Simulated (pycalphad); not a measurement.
Source of the numbers: pycalphad with the COST 507 light-alloy database (1999); pressure 1 atm. These are 1990s assessments: newer ones move some temperatures and phases. Diffusion is slow at the low end, where real alloys seldom reach equilibrium.

Molar enthalpy of Ta-64.52Ti (wt.%) in equilibrium (SER reference):

| T (K) | H (kJ/mol) | phases |
|---|---|---|
| 3500 | 142.56 | liquid |
| 3350 | 135.70 | liquid |
| 3200 | 128.85 | liquid |
| 3050 | 121.99 | liquid |
| 2900 | 115.14 | liquid |
| 2750 | 108.29 | liquid |
| 2600 | 101.46 | liquid |
| 2450 | 94.64 | liquid |
| 2300 | 87.83 | liquid |
| 2225 | 84.44 | liquid |
| 2150 | 81.05 | liquid |
| 2000 | 58.35 | bcc |
| 1925 | 55.56 | bcc |
| 1850 | 52.84 | bcc |
| 1700 | 47.65 | bcc |
| 1550 | 42.72 | bcc |
| 1400 | 38.01 | bcc |
| 1250 | 33.48 | bcc |
| 1100 | 29.09 | bcc |
| 950 | 22.46 | bcc + hcp |
| 800 | 15.25 | hcp + bcc |
| 650 | 10.21 | hcp + bcc |
| 500 | 5.57 | hcp + bcc |

Cooling from 2150 K to 2000 K, across the freezing range, releases 22.7 kJ/mol, or 350 J/g. The slope is 45 J/(mol K) in the liquid and 37 J/(mol K) just below the solidus, where it includes any heat of precipitation. Liquidus 2093 K, solidus 2039 K. Changes were sought between steps of 75 K, so a narrower field can be missed.
